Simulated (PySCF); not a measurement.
Precursor series Sc F-NH2. Isolated molecules, 0 K electronic values unless said otherwise. One relaxed conformer stands for each flexible species; it need not be the lowest.

All values below come from TPSSh-D3(BJ)/def2-TZVP // BP86-D3(BJ)/def2-SVP (PySCF). 

```
species                                   mean distance from the central atom to its bonded neighbours (Å)  charge on the central atom (Mulliken) (e)
----------------------------------------  ----------------------------------------------------------------  -----------------------------------------
0 of 3 F replaced by NH2 ([Sc(F)3])                                                                  1.832                                       1.49
1 of 3 F replaced by NH2 ([Sc(F)2(NH2)])                                                             1.884                                       1.43
2 of 3 F replaced by NH2 ([Sc(F)(NH2)2])                                                        (withheld)                                       1.39
3 of 3 F replaced by NH2 ([Sc(NH2)3])                                                           (withheld)                                       1.39
```

Q: Complete the blanks.

A: 
- 2 of 3 F replaced by NH2 ([Sc(F)(NH2)2]), mean distance from the central atom to its bonded neighbours (Å): 1.937
- 3 of 3 F replaced by NH2 ([Sc(NH2)3]), mean distance from the central atom to its bonded neighbours (Å): 1.992
